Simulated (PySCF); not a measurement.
Gas-phase reaction: Al2H6 + 2 N → 2 Al + 2 NH3

Method: PySCF energies plus ideal-gas RRHO corrections (1 bar). † marks an energy on the PBE0/def2-TZVP geometry and frequencies; other levels use their own. MP2 and CCSD(T) freeze the core. Open shells (unrestricted): N (multiplicity 4), Al (multiplicity 2, electronic degeneracy 6); the rest are closed-shell singlets. Spin-orbit splitting is ignored; it lowers the true energy and changes the entropy of Al. Al2H6: computed as isolated molecules; such fragments, hydroxides, amides, oligomers or adducts are transient or little studied in the gas. MP2 isn't extrapolated to the basis-set limit; its ΔH°(298 K) is -385.3 kJ in def2-SVP and -470.1 kJ in def2-TZVPP. CCSD(T) isn't extrapolated to the basis-set limit; its ΔH°(298 K) is -357.8 kJ in def2-SVP and -432.8 kJ in def2-TZVPP. The harmonic model lacks anharmonicity and excited electronic states, which grow with temperature; levels with a mode under 35 cm⁻¹ are left out.

```tsv
level	ΔE electronic, kJ	ΔH°(298 K), kJ	ΔS°(298 K), J/K	ΔG°(1800 K), kJ
CCSD(T)/def2-SVP†	-429	-358	132	-539
CCSD(T)/def2-TZVPP†	-504	-433	132	-614
HF/def2-TZVP†	-136	-65	132	-247
MP2/def2-SVP†	-456	-385	132	-567
MP2/def2-TZVPP†	-541	-470	132	-652
PBE/def2-SVP	-606	-538	132	-718
PBE0/def2-QZVP†	-587	-516	132	-698
PBE0/def2-SVP†	-540	-469	132	-650
ωB97X-V/def2-TZVP†	-524	-453	132	-634
```
ΔH° is lowest at PBE/def2-SVP and highest at HF/def2-TZVP†. No reference value is set beside these.
